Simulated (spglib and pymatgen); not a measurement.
**Zr$_{2}$FeCo$_{3}$: one structure**

Here is the system:

```yaml
crystal:
  lattice:
    - [2.50498, 1.44625, 3.93667]
    - [-2.50498, 1.44625, 3.93667]
    - [0.00000, -2.89250, 3.93667]
  atoms:
    - { symbol: Zr, position: [0.12676, 0.12676, 0.12676] }
    - { symbol: Zr, position: [0.87324, 0.87324, 0.87324] }
    - { symbol: Fe, position: [0.50000, 0.50000, 0.50000] }
    - { symbol: Co, position: [0.00000, 0.50000, 0.50000] }
    - { symbol: Co, position: [0.50000, 0.00000, 0.50000] }
    - { symbol: Co, position: [0.50000, 0.50000, 0.00000] }
```

Task: Find the space group, the conventional cell and the occupied Wyckoff positions.

Result: Trigonal, point group -3m, Pearson symbol hR6; the primitive cell holds 6 atoms. Sites, in one of the equivalent choices of origin:

Space group R-3m, hexagonal axes (No. 166); a = b = 5.0100 Å, c = 11.8100 Å, α = β = 90.00°, γ = 120.00°

| atom | site | symmetry | x | y | z |
|---|---|---|---|---|---|
| Zr | 6c | 3m | 0.0000 | 0.0000 | 0.1268 |
| Fe | 3b | -3m | 0.0000 | 0.0000 | 0.5000 |
| Co | 9e | .2/m | 0.0000 | 0.5000 | 0.0000 |

Coordinates from mp-1215554 of the Materials Project (computed, not measured). Analysis: spglib and pymatgen, 0.01 Å.
